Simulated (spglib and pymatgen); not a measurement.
## HoZn12 structure problem

```
CELL_PARAMETERS angstrom
     -4.39619     4.39619     2.53037
      4.39619    -4.39619     2.53037
      4.39619     4.39619    -2.53037
ATOMIC_POSITIONS crystal
  Ho 0.00000 0.00000 0.00000
  Zn 0.00000 0.00000 0.50000
  Zn 0.00000 0.50000 0.00000
  Zn 0.50000 0.50000 0.50000
  Zn 0.50000 0.00000 0.00000
  Zn 0.35401 0.00000 0.35401
  Zn 0.64599 0.00000 0.64599
  Zn 0.00000 0.64599 0.64599
  Zn 0.00000 0.35401 0.35401
  Zn 0.28377 0.50000 0.78377
  Zn 0.71623 0.50000 0.21623
  Zn 0.50000 0.71623 0.21623
  Zn 0.50000 0.28377 0.78377
```

**Question.** Write the same structure as an XYZ file.

**Answer.** 
```xyz
13
Lattice="-4.3962 4.3962 2.5304 4.3962 -4.3962 2.5304 4.3962 4.3962 -2.5304" Properties=species:S:1:pos:R:3 pbc="T T T"
Ho     0.0000     0.0000     0.0000
Zn     2.1981     2.1981    -1.2652
Zn     2.1981    -2.1981     1.2652
Zn     2.1981     2.1981     1.2652
Zn    -2.1981     2.1981     1.2652
Zn     0.0000     3.1126     0.0000
Zn     0.0000     5.6798     0.0000
Zn     5.6798     0.0000     0.0000
Zn     3.1126     0.0000     0.0000
Zn     4.3962     2.4950     0.0000
Zn     0.0000     1.9012     2.5304
Zn     1.9012     0.0000     2.5304
Zn     2.4950     4.3962     0.0000
```

Structure: Materials Project mp-1103837, relaxed with DFT. Analysis: spglib and pymatgen, 0.01 Å.
